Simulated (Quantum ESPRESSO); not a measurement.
**Ba₂LuNbO₆: field gradients at the nuclei**

```xyz
10
Lattice="0.0000 4.2012 4.2012 4.2012 0.0000 4.2012 4.2012 4.2012 0.0000" Properties=species:S:1:pos:R:3 pbc="T T T"
Ba     6.3017     6.3017     6.3017
Ba     2.1006     2.1006     2.1006
Lu     4.2012     4.2012     4.2012
Nb     0.0000     0.0000     0.0000
O      4.2012     6.3838     4.2012
O      4.2012     2.0186     4.2012
O      2.0186     4.2012     4.2012
O      6.3838     4.2012     4.2012
O      4.2012     4.2012     6.3838
O      4.2012     4.2012     2.0186
```
The geometry is a computed Materials Project entry, not a measured one. It is Ba2LuNbO6 in Fm-3m; whether this form has been observed was not checked. Stability against distortions was not tested. Forces on the atoms reach 1.10 eV/Å at this level. The run has no spin polarisation.

Convention: |Vzz| is the largest principal value, η_Q = (Vxx − Vyy)/Vzz, |C_Q| = |eQVzz/h|. Cores are frozen. Against all-electron runs on small test molecules, this scheme's |Vzz| missed by −2 to +6 % on O.

Quadrupole moments taken as inputs (sizes, barn, from the tables of PySCF and pymatgen): ¹³⁷Ba 0.245, ¹⁷⁵Lu 3.49, ⁹³Nb 0.32, ¹⁷O 0.0256.

Q: What do the calculations give at each independent site (field gradients by PBE PAW (JTH datasets; density from pw.x of a modified build of Quantum ESPRESSO, gradients reconstructed from it by a script), 22.5 Ha, k-mesh 5×5×5 through Γ)?

A: 
| site | site symmetry | Vzz (10²¹ V/m²) | η_Q | ∣C_Q∣ (MHz) |
|---|---|---|---|---|
| Ba (atoms 1, 2) | -43m | 0 | – | 0 (¹³⁷Ba) |
| Lu (atom 3) | m-3m | 0 | – | 0 (¹⁷⁵Lu) |
| Nb (atom 4) | m-3m | 0 | – | 0 (⁹³Nb) |
| O (atoms 5, 6, 7, 8, 9, 10) | 4mm | -0.58 | 0.00 | 0.36 (¹⁷O) |
